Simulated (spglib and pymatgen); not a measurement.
Space group P6₃/mmc (No. 194); a = b = 3.016 Å, c = 12.230 Å, α = β = 90.00°, γ = 120.00°

```
atom  site  symmetry       x       y       z
----  ----  --------  ------  ------  ------
Cr      2a      -3m.  0.0000  0.0000  0.0000
Au      2c      -6m2  0.3333  0.6667  0.2500
O       4f       3m.  0.3333  0.6667  0.0801
```

Expand the sites to the full conventional cell.

8 atoms, in fractional coordinates:

```
atom       x       y       z
----  ------  ------  ------
Cr    0.0000  0.0000  0.0000
Cr    0.0000  0.0000  0.5000
Au    0.3333  0.6667  0.2500
Au    0.6667  0.3333  0.7500
O     0.3333  0.6667  0.0801
O     0.3333  0.6667  0.4199
O     0.6667  0.3333  0.5801
O     0.6667  0.3333  0.9199
```

Structure: Materials Project mp-997159, relaxed with DFT. Analysis: spglib and pymatgen, 0.01 Å.
